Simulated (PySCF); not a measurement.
Gas-phase reaction: Ge2O2 + 2 F2O ⇌ 2 GeO2 + 2 F2

Computed with PySCF and rigid-rotor harmonic-oscillator thermochemistry at 1 bar. † marks an energy on the PBE0/def2-TZVP geometry and frequencies; other levels use their own. CCSD(T) freezes the core. 6-31G* has spherical d functions here. All species are closed-shell singlets. B3LYP is the form with VWN-RPA correlation. Ge: all electrons, no relativistic terms. Ge2O2, GeO2: computed as isolated molecules; such fragments, hydroxides, amides, oligomers or adducts are transient or little studied in the gas. CCSD(T) isn't extrapolated to the basis-set limit; its ΔH°(298 K) is 43.7 kJ in def2-SVP and 45.5 kJ in def2-TZVPP. The harmonic model lacks anharmonicity and excited electronic states, which grow with temperature; levels with a mode under 35 cm⁻¹ are left out. Warning, large T1 diagnostic: GeO2 (CCSD(T)/def2-TZVPP†).

ΔH° and ΔS° at 298 K: B3LYP/def2-TZVP† 95 kJ, 103 J/K; CCSD(T)/def2-TZVPP† 46 kJ, 103 J/K; HF/6-31G* 199 kJ, 109 J/K; HF/def2-TZVP† 157 kJ, 103 J/K; PBE/def2-SVP 120 kJ, 100 J/K; PBE/def2-TZVP† 81 kJ, 103 J/K.

With the heat capacities included, give log10 K (1 bar) at 500, 1400, 1800, 2000, 2500 K from B3LYP/def2-TZVP†, CCSD(T)/def2-TZVPP†, HF/6-31G*, HF/def2-TZVP†, PBE/def2-SVP, PBE/def2-TZVP†.


```
T (K)  B3LYP/def2-TZVP†  CCSD(T)/def2-TZVPP†  HF/6-31G*  HF/def2-TZVP†  PBE/def2-SVP  PBE/def2-TZVP†
-----  ----------------  -------------------  ---------  -------------  ------------  --------------
500                -4.5                  0.7      -15.0          -11.0          -7.4            -3.1
1400                1.9                  3.8       -1.5           -0.4           0.7             2.4
1800                2.7                  4.2        0.2            0.9           1.7             3.1
2000                3.0                  4.3        0.7            1.4           2.1             3.4
2500                3.5                  4.5        1.8            2.2           2.7             3.8
```
